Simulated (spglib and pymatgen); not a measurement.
# Cr(BMo)$_{2}$ in P4/mbm

Space group P4/mbm (No. 127); a = b = 5.8078 Å, c = 3.1144 Å, α = β = γ = 90.00°

| atom | site | symmetry | x | y | z |
|---|---|---|---|---|---|
| Cr | 2a | 4/m.. | 0.0000 | 0.0000 | 0.0000 |
| B | 4g | m.2m | 0.1142 | 0.3858 | 0.0000 |
| Mo | 4h | m.2m | 0.3230 | 0.1770 | 0.5000 |

### Question
Expand the sites to the full conventional cell.

### Answer
10 atoms, in fractional coordinates:

| atom | x | y | z |
|---|---|---|---|
| Cr | 0.0000 | 0.0000 | 0.0000 |
| Cr | 0.5000 | 0.5000 | 0.0000 |
| B | 0.1142 | 0.3858 | 0.0000 |
| B | 0.3858 | 0.8858 | 0.0000 |
| B | 0.6142 | 0.1142 | 0.0000 |
| B | 0.8858 | 0.6142 | 0.0000 |
| Mo | 0.1770 | 0.6770 | 0.5000 |
| Mo | 0.3230 | 0.1770 | 0.5000 |
| Mo | 0.6770 | 0.8230 | 0.5000 |
| Mo | 0.8230 | 0.3230 | 0.5000 |

Coordinates from mp-1206931 of the Materials Project (computed, not measured). By spglib and pymatgen, symprec 0.01 Å.
